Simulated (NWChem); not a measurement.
Species: CH5F3Si2; SMILES F[Si](F)(C[SiH3])F

```xyz
11

Si     0.0477     2.3333     0.0004
C     -1.0017     0.7476     0.0168
Si    -0.0240    -0.8155    -0.0014
F      0.3186    -1.2818    -1.4901
F     -0.7950    -2.0233     0.7068
F      1.3673    -0.6410     0.7682
H      0.7224     2.5079     1.3108
H      1.0764     2.2575    -1.0690
H     -0.8269     3.5085    -0.2560
H     -1.6352     0.7596     0.9128
H     -1.6751     0.7472    -0.8496
```
Atoms are numbered in this order, from 1.

Computed with NWChem. Coordinates come from a B3LYP/6-31G* (spherical d) optimisation.

**Question.** Taking PBE0/def2-TZVPP as the yardstick, which of these has the fewest basis functions while keeping “dipole (D)” within 0.2 D of it: PBE0/3-21G; PBE0/pcseg-1; PBE0/pcseg-2; PBE0/aug-pcseg-1?

**Answer.** PBE0/aug-pcseg-1.
```tsv
level	basis functions	dipole (D)	relative time (rough)
PBE0/3-21G	72	2.75	1
PBE0/pcseg-1	117	2.66	5
PBE0/aug-pcseg-1	191	2.46	10
PBE0/pcseg-2	258	2.51	20
PBE0/def2-TZVPP	278	2.42	30
```

The yardstick is one finite set, not the basis-set limit.
